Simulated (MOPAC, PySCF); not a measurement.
Constitutional and geometric isomers with formula H6N2Si2. Gas-phase values, no solvent. One relaxed conformer stands for each flexible species; it need not be the lowest. Strings in code marks are SMILES.

Quantity: vertical ionisation energy (energy after one electron is removed minus that of the parent at the parent's geometry), in eV.

Level 1: B3LYP/6-31G* // PBE-D3(BJ)/def2-TZVP (PySCF)
Level 2: PBE/6-31G* // PBE-D3(BJ)/def2-TZVP (PySCF)
Level 3: minus the HOMO energy of HF/STO-3G // PBE-D3(BJ)/def2-TZVP (PySCF)
Level 4: minus the HOMO energy of PM7 // PBE-D3(BJ)/def2-TZVP (MOPAC)

```csv
species,level 2,level 3,level 4
`[H]/N=[SiH]/N[SiH3]` (N–Si–N–Si torsion 180°),8.62,5.89,9.64
`N/[SiH]=N/[SiH3]`,8.59,5.86,9.56
`[H]/N=[Si](/N)[SiH3]`,8.43,5.82,9.56
```

### Question
What does level 1 give for each, and how far do the other levels lie from it on average?

### Answer

- `[H]/N=[SiH]/N[SiH3]` (N–Si–N–Si torsion 180°): 8.70
- `N/[SiH]=N/[SiH3]`: 8.78
- `[H]/N=[Si](/N)[SiH3]`: 8.65
Mean absolute difference from level 1, which has limits of its own, over these rows (drawn at random from the members that have all these levels): level 2 0.166 eV, level 3 2.85 eV, level 4 0.88 eV.
